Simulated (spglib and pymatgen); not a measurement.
```cif
data_Al54Gd6Ni18
_chemical_formula_sum 'Gd6 Al54 Ni18'
_space_group_name_H-M_alt 'R32 :H'
_space_group_IT_number 155
_space_group_name_Hall 'R 3 2"'
_cell_length_a 7.24732
_cell_length_b 7.24732
_cell_length_c 27.28458
_cell_angle_alpha 90.000
_cell_angle_beta 90.000
_cell_angle_gamma 120.000
loop_
_atom_site_label
_atom_site_type_symbol
_atom_site_symmetry_multiplicity
_atom_site_Wyckoff_symbol
_atom_site_fract_x
_atom_site_fract_y
_atom_site_fract_z
_atom_site_occupancy
Gd1 Gd 6 c 0.00000 0.00000 0.16690 1
Al1 Al 6 c 0.00000 0.00000 0.05190 1
Al2 Al 9 e 0.20755 0.20755 0.50000 1
Al3 Al 9 d 0.00000 0.66590 0.00000 1
Al4 Al 18 f 0.00440 0.33770 0.09860 1
Al5 Al 6 c 0.00000 0.00000 0.38683 1
Al6 Al 6 c 0.00000 0.00000 0.28183 1
Ni1 Ni 18 f 0.33337 0.32723 0.08463 1
```

List the strongest reflections for Cu Kα radiation (λ = 1.54184 Å).

Simulated powder pattern, Cu Kα, λ = 1.54184 Å (kinematic, ideal powder, no thermal factors, no anomalous dispersion; the 30 strongest lines at most, above 1 %, up to 2θ = 90°):

```csv
2θ (°),d (Å),I/Imax (%),hkl
9.72,9.095,73,(0003)
14.48,6.117,16,(1 0 -1 1)
15.54,5.702,14,(0 1 -1 2)
19.22,4.619,7.4,(1 0 -1 4)
24.57,3.624,44,(1 1 -2 0)
26.48,3.366,33,(1 1 -2 3)
28.63,3.118,6.9,(0 2 -2 1)
29.20,3.058,6.9,(2 0 -2 2)
29.46,3.032,8.0,(0009)
31.38,2.851,6.6,(0 2 -2 4)
31.57,2.834,90,(1 1 -2 6)
38.08,2.363,8.8,(2 1 -3 1)
38.52,2.337,8.8,(1 2 -3 2)
38.73,2.325,77,(1 1 -2 9)
39.64,2.274,24,(0 0 0 12)
40.25,2.241,8.5,(2 1 -3 4)
41.51,2.176,8.6,(1 2 -3 5)
43.24,2.092,100,(3 0 -3 0)
44.72,2.026,6.9,(2 1 -3 7)
47.19,1.926,20,(1 1 -2 12)
54.52,1.683,19,(2 2 -4 6)
59.43,1.555,20,(2 2 -4 9)
60.10,1.540,32,(3 0 -3 12)+(0 3 -3 12)
66.91,1.398,18,(1 1 -2 18)
68.33,1.373,6.5,(3 0 -3 15)+(0 3 -3 15)
69.39,1.354,7.4,(1 4 -5 3)+(4 1 -5 3)
72.01,1.311,20,(1 4 -5 6)+(4 1 -5 6)
76.29,1.248,25,(4 1 -5 9)+(1 4 -5 9)
79.32,1.208,15,(3 3 -6 0)
83.07,1.163,10,(2 2 -4 18)
```

Structure: Materials Project mp-568693, relaxed with DFT. By spglib and pymatgen, symprec 0.01 Å.
